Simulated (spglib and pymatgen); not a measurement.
# SrCdAs₂O₇: a form to analyse

```cif
data_As4Cd2O14Sr2
_chemical_formula_sum 'Sr2 Cd2 As4 O14'
_space_group_name_H-M_alt 'P-1'
_space_group_IT_number 2
_space_group_name_Hall '-P 1'
_cell_length_a 5.89848
_cell_length_b 7.28390
_cell_length_c 7.62675
_cell_angle_alpha 101.166
_cell_angle_beta 90.365
_cell_angle_gamma 98.717
loop_
_atom_site_label
_atom_site_type_symbol
_atom_site_symmetry_multiplicity
_atom_site_Wyckoff_symbol
_atom_site_fract_x
_atom_site_fract_y
_atom_site_fract_z
_atom_site_occupancy
Sr1 Sr 2 i 0.30970 0.72530 0.06430 1
Cd1 Cd 2 i 0.68450 0.16770 0.39920 1
As1 As 2 i 0.18270 0.22120 0.17940 1
As2 As 2 i 0.20760 0.33090 0.61380 1
O1 O 2 i 0.06550 0.77480 0.35880 1
O2 O 2 i 0.23240 0.36550 0.02980 1
O3 O 2 i 0.21300 0.38150 0.39250 1
O4 O 2 i 0.39420 0.08300 0.17660 1
O5 O 2 i 0.41160 0.18450 0.62440 1
O6 O 2 i 0.71400 0.44630 0.26790 1
O7 O 2 i 0.90840 0.10300 0.16030 1
```

Q: Compute the powder pattern for Cu Kα1 radiation (λ = 1.54056 Å).

A: Simulated powder pattern, Cu Kα1, λ = 1.54056 Å (kinematic, ideal powder, no thermal factors, no anomalous dispersion; the 30 strongest lines at most, above 1 %, up to 2θ = 90°):

```csv
2θ (°),d (Å),I/Imax (%),hkl
11.83,7.477,12,(001)
18.90,4.692,13,(011)
25.21,3.529,85,(020)
25.68,3.466,17,(0 -2 1)
27.41,3.251,15,(1 -2 0)
27.85,3.201,55,(-1 0 2)
28.09,3.174,36,(1 -2 1)
28.82,3.095,100,(102)
29.65,3.010,38,(1 1 -2)
30.03,2.974,15,(021)
30.66,2.913,59,(200)
31.31,2.854,40,(2 -1 0)
31.59,2.830,11,(120)
31.61,2.828,27,(-1 1 2)
31.76,2.815,24,(1 2 -1)
33.46,2.676,26,(1 -2 2)
35.08,2.556,12,(210)
38.44,2.340,10,(-2 0 2)
39.52,2.279,20,(-1 2 2)
43.32,2.087,25,(122)
46.68,1.944,11,(221)
47.78,1.902,14,(0 -1 4)
48.67,1.869,10.0,(004)
49.01,1.857,13,(-2 3 1)
50.79,1.796,21,(1 -4 1)
53.28,1.718,15,(-3 1 2)
55.78,1.647,12,(041)
60.49,1.529,11,(2 3 -3)
62.99,1.475,13,(2 -4 3)
63.07,1.473,18,(4 -1 0)
```

The structure is the DFT-relaxed one (GGA, GGA+U or r2SCAN) of Materials Project entry mp-1190367. Analysis: spglib and pymatgen, 0.01 Å.
